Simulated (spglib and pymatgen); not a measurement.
## Yb(SiPt)2: one structure

The cell below is in an arbitrary setting: basis, origin, orientation and order of atoms are not standard.

```
CELL_PARAMETERS angstrom
      2.11565    -2.11565     4.90413
      0.00000     4.23131     0.00000
     -4.23131     4.23131     0.00000
ATOMIC_POSITIONS crystal
  Pt 0.12957 0.54179 0.51042
  Pt 0.12957 0.54179 0.01042
  Si 0.38601 0.04179 0.13864
  Si 0.87313 0.04179 0.38220
  Yb 0.62957 0.04179 0.76042
```

Problem. Reduce this cell to its standard setting and name the space group.

Solution. Tetragonal, point group 4/mmm, Pearson symbol tI10; the primitive cell holds 5 atoms. Sites, in one of the equivalent choices of origin:

Space group I4/mmm (No. 139); a = b = 4.2313 Å, c = 9.8083 Å, α = β = γ = 90.00°

| atom | site | symmetry | x | y | z |
|---|---|---|---|---|---|
| Yb | 2a | 4/mmm | 0.0000 | 0.0000 | 0.0000 |
| Si | 4e | 4mm | 0.0000 | 0.0000 | 0.3782 |
| Pt | 4d | -4m2 | 0.0000 | 0.5000 | 0.2500 |

Coordinates from mp-4936 of the Materials Project (computed, not measured). Worked out with spglib and pymatgen to 0.01 Å.
